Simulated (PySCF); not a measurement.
H4Si2.

```xyz
6

Si    -1.0774    -0.0670     0.0000
Si     1.0774     0.0670     0.0000
H     -1.8219     0.2774     1.2299
H     -1.8219     0.2774    -1.2299
H      1.8219    -0.2774    -1.2299
H      1.8219    -0.2774     1.2299
```
Charge 0, spin multiplicity 1.

Geometry: B3LYP-D3(BJ)/def2-TZVP.

The numbers are results of B3LYP/pcSseg-2 run with PySCF, not measurements. Non-relativistic, no solvent.

Give the absolute GIAO shielding of each atom: isotropic value and principal components (ppm). (An estimate is asked for; the answer gives what the named calculation found.)


```tsv
atom	σ(iso)	σ11	σ22	σ33	span
Si1	235.3	-44.5	338.1	412.4	456.9
Si2	235.3	-44.5	338.1	412.4	456.9
H3	26.2	23.6	24.7	30.3	6.7
H4	26.2	23.6	24.7	30.3	6.7
H5	26.2	23.6	24.7	30.3	6.7
H6	26.2	23.6	24.7	30.3	6.7
```
